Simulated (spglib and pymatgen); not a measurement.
Film: CeGa3Pd2, P6/mmm (No. 191), a = b = 5.3799 Å, c = 4.2710 Å, α = β = 90.00°, γ = 120.00°.

Substrate: InP, F-43m (No. 216), a = b = c = 5.9039 Å, α = β = γ = 90.00°; face (110).

Problem. How well do low-index faces of CeGa3Pd2 match InP (110)? Give a small common cell within about 3 % in length and 1 % in angle.

Solution. One answer among several that fit: lattice matching after Zur and McGill, cells up to 250 Å², about 3 % in length and 1 % in angle, strain as put on the film; geometry alone, chemistry at the interface ignored.

```json
[
 {"film face": "(001)", "film meshes": "none", "substrate meshes": "–", "area (Å²)": "–", "side 1 (Å)": "–", "side 2 (Å)": "–", "angle (°)": "–", "strain 1 (%)": "–", "strain 2 (%)": "–"},
 {"film face": "(100)", "film meshes": "9", "substrate meshes": "8", "area (Å²)": "197.2", "side 1 (Å)": "4.17", "side 2 (Å)": "47.23", "angle (°)": "90.0", "strain 1 (%)": "-2.3", "strain 2 (%)": "-2.5"},
 {"film face": "(110)", "film meshes": "5", "substrate meshes": "8", "area (Å²)": "197.2", "side 1 (Å)": "4.17", "side 2 (Å)": "47.23", "angle (°)": "90.0", "strain 1 (%)": "-2.3", "strain 2 (%)": "+1.4"},
 {"film face": "(101)", "film meshes": "none", "substrate meshes": "–", "area (Å²)": "–", "side 1 (Å)": "–", "side 2 (Å)": "–", "angle (°)": "–", "strain 1 (%)": "–", "strain 2 (%)": "–"}
]
```

InP: Coordinates from mp-20351 of the Materials Project (computed, not measured).

Structure: Materials Project mp-3494, relaxed with DFT. Worked out with spglib and pymatgen to 0.01 Å.
